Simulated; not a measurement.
System: sum formula ZnNH2F, net charge 0, singlet state. SMILES: [NH2][Zn][F]
Structure (B3LYP-D3(BJ)/def2-TZVP minimum search):
```xyz
5

Zn    -0.0012     0.0264    -0.0189
F      0.6678     1.2832    -1.0449
N     -0.5468    -1.3318     1.0593
H     -1.1867    -1.9848     0.6234
H     -0.9606    -1.0348     1.9346
```
Charge 0, spin multiplicity 1.

Computed values are from the program. Correlated levels leave the core frozen unless marked. UHF or UKS for open shells. No spin-orbit coupling. The frozen core is the preceding noble-gas configuration, with the filled d and f shells of earlier blocks. No relativistic terms. CBS(X,Y): correlation extrapolated as X^-3; Hartree-Fock from the larger set. The bracket is a focal-point correction in the basis named.

```json
{
 "atomisation energy De": "1416.3 kJ/mol at RI-MP2/CBS(def2-TZVPPD,def2-QZVPPD)+[CCSD(T)-MP2]/def2-TZVPPD",
 "total_energy": "-1934.1117 Eh at RI-MP2/CBS(def2-TZVPPD,def2-QZVPPD)+[CCSD(T)-MP2]/def2-TZVPPD",
 "dipole_moment": "2.58 D at CCSD(T)/def2-SVPD",
 "T1 diagnostic": "0.017 at CCSD/def2-TZVPPD"
}
```
